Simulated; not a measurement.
DFT, PBE, plane waves, the program's default PAW files: fcc Al, atoms displaced (Al108), 108 atoms. Basis and mesh were picked for this test and aren't claimed converged.

| Property | Result |
|---|---|
| cell | 12.15, 12.15, 12.15 Å; 90, 90, 90° |
| distance to the nearest atom | 2.72 to 2.83 Å |
| task | single point |
| k mesh | 2×2×2 |
| hamiltonian.xc | pbe |
| kind of files | paw |
| scf.occupations.method | fermi_dirac |
| scf.occupations.width | 0.1 eV |
| output.forces | true |
| memory maximum (--max-ram) | 600GiB |
| accuracy | medium (default) |
| basis.precision | auto (default) |
| basis.xc_grid | 2 (default) |
| scf.eigensolver.kind | auto (default) |
| scf.mixing.algorithm | auto (default) |
| scf.mixing.preconditioner | auto (default) |
| scf.convergence.dr2_threshold | 1e-06 (default) |
| scf.lower_state_search | light (default) |
| k-points after symmetry | 8 |
| bands at the start | 270 |
| electrons | 324 |
| plane waves at Γ | 35033 |
| cutoff (eV) | 420 |
| FFT grid | 90×90×90 |
| symmetry operations | 1 |

Machine: one whole node with four NVIDIA GB200 cards and two Grace (Neoverse V2) sockets of 72 cores, of which 136 in all may be used; each card has its host threads on the socket beside it.

Times are medians of repeated runs, from launch to exit, start-up of the cards included. No other job ran on the node; its own services took about 4 cores, and under one core (or 1.5 %) of those that a run was pinned to. Processes are pinned to neighbouring cores unless said otherwise. The build: release build for Arm (Neoverse V2), with CUDA, one process with threads; another build can shift the numbers. Scratch files lie in a memory file system.

Started as
```bash
OMP_NUM_THREADS=32 DFT_TIMINGS=1 dft run --backend cuda --devices 1 --threads 32 --max-ram 600GiB --events-out run.ndjson --runs-dir run.runs --progress --plain run.yaml
```
(1 card, 32 host threads) it takes 1.7 s and 6 SCF iterations.

Task: Estimate the wall time with 1 card, 4 host threads.

Result: About 1.9 s (5 runs within 5 %): 1.1× as long. The largest move is in set-up and steps outside the phases: 0.49 s to 0.61 s. As resolved by the program: eigensolver slots 8 against 4. Launch, exit and the like take 0.53 s of the 1.7 s. Change in the result: energy equal as printed, forces (largest component) equal as printed.

Keys are those of the program.
